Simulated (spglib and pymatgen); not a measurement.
```cif
data_Br6Ge2Rb2
_chemical_formula_sum 'Rb2 Ge2 Br6'
_space_group_name_H-M_alt 'P21/m'
_space_group_IT_number 11
_space_group_name_Hall '-P 2yb'
_cell_length_a 6.15218
_cell_length_b 7.45264
_cell_length_c 8.14562
_cell_angle_alpha 90.000
_cell_angle_beta 105.820
_cell_angle_gamma 90.000
loop_
_atom_site_label
_atom_site_type_symbol
_atom_site_symmetry_multiplicity
_atom_site_Wyckoff_symbol
_atom_site_fract_x
_atom_site_fract_y
_atom_site_fract_z
_atom_site_occupancy
Rb1 Rb 2 e 0.67746 0.25000 0.29449 1
Ge1 Ge 2 e 0.06410 0.75000 0.11251 1
Br1 Br 2 e 0.33429 0.25000 0.87087 1
Br2 Br 4 f 0.18729 0.50025 0.31956 1
```

Question: With the formal charges Rb +1, Ge +2, Br -1, give the electrostatic site potentials and the Ewald energy per formula unit.

Answer: Ewald energy -29.80 eV per RbGeBr3 (-2875 kJ/mol). Potentials: Rb (2e) -7.62 V, Ge (2e) -13.80 V, Br (2e) 8.88 V, Br (4f) 7.74 V (zero of potential: the cell average). This is the point-charge term alone, without repulsion, polarisation or covalency.

The structure is the DFT-relaxed one (GGA, GGA+U or r2SCAN) of Materials Project entry mp-1120721. (spglib and pymatgen; tolerance 0.01 Å.)
